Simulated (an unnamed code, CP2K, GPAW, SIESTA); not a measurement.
# Code comparison for V3Re (P1, 4 atoms in the cell)

Self-consistent single point.

```
CELL_PARAMETERS angstrom
      0.00000     3.00145     3.00145
      3.00145     0.00000     3.00145
      3.00145     3.00145     0.00000
ATOMIC_POSITIONS crystal
  V  0.76781 0.74881 0.74758
  V  0.25730 0.24710 0.25073
  V  0.98491 0.99468 0.99541
  Re 0.48998 0.50941 0.50629
```

Shared settings, as the unnamed code writes them: kpoints.mp_grid.grid = 5 5 5; scf.occupations.method = gaussian; scf.occupations.width = 0.1 eV. Potentials and cutoffs stand in the table.

```
code                                                                                                                            model  pressure (GPa)  largest force (eV/Å)       cutoff
------  -----------------------------------------------------------------------------------------------------------------------------  --------------  --------------------  -----------
CP2K                                                       PBEsol, GPW, DZVP-MOLOPT-SR-GTH basis, GTH-PBE potentials (GTH_POTENTIALS)           -4.44                 1.254  grid 600 Ry
GPAW                                                                            PBEsol, GPAW PAW datasets PBEsol (made by gpaw-setup)           -2.97                 1.257       800 eV
SIESTA  GGA PBEsol, numerical atomic orbitals DZP, PseudoDojo PBEsol standard norm-conserving potentials (rewritten from UPF to PSML)           -7.71                     –  grid 400 Ry
unnamed                                                                                       PBEsol, default PAW files made with PBE           -4.37                 1.225      default
```

Size of the force on each atom (eV/Å): Sizes of forces hide their directions.

```tsv
code	V1	V2	V3	Re4
CP2K	1.186	0.599	1.254	0.980
GPAW	1.181	0.594	1.257	0.965
unnamed code	1.153	0.583	1.225	0.947
```

A dash marks a value that a program does not give, or that is left out as unsure.

On the unnamed code's run: spin-orbit coupling is off. Spin polarisation is off.

The spread over the programs that give each value: pressure within 4.74 GPa; largest force within 0.032 eV/Å.

CP2K and SIESTA use small atom-centred bases, whose incompleteness enters pressures, forces and empty levels differently from a plane-wave cutoff. The unnamed code's pressure is given at a fixed set of plane waves, as the other plane-wave codes print theirs; with its correction for the finite basis it is -4.27 GPa. In the pressure, SIESTA (by 4.05) lies more than 1 GPa from the median of the plane-wave programs.

The starting cell comes from a database of computed structures (which also holds hypothetical and non-ambient phases and stackings), without a prior relaxation at this level. Its atoms were displaced at random from the sites of space group no. 225.

Keys are those of the unnamed code.
